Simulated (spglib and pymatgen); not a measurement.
LaGa3Pd in I-4m2

Space group I-4m2 (No. 119); a = 4.301 Å, b = 4.301 Å, c = 10.634 Å, α = 90.00°, β = 90.00°, γ = 90.00°

```tsv
atom	site	symmetry	x	y	z
La	2a	-4m2	0.0000	0.0000	0.0000
Ga	4e	2mm.	0.0000	0.0000	0.3815
Ga	2c	-4m2	0.0000	0.5000	0.2500
Pd	2d	-4m2	0.5000	0.0000	0.2500
```

All Ga atoms are moved by 0.15 Å along [100], the rest is kept.

Give the symmetry of the changed crystal and its independent sites.

Monoclinic, point group m (order 2, from 8), Pearson symbol mS10. Sites in one of the equivalent settings:

Space group Cm (No. 8); a = 11.471 Å, b = c = 4.301 Å, α = γ = 90.00°, β = 112.02°

```csv
atom,site,symmetry,x,y,z
La,2a,m,0.0000,0.0000,0.0000
Ga,2a,m,0.3815,0.0000,0.4164
Ga,2a,m,0.1185,0.5000,0.6533
Ga,2a,m,0.2500,0.0000,0.7849
Pd,2a,m,0.2500,0.5000,0.2500
```

The structure is the DFT-relaxed one (GGA, GGA+U or r2SCAN) of Materials Project entry mp-1222842. By spglib and pymatgen, symprec 0.01 Å.
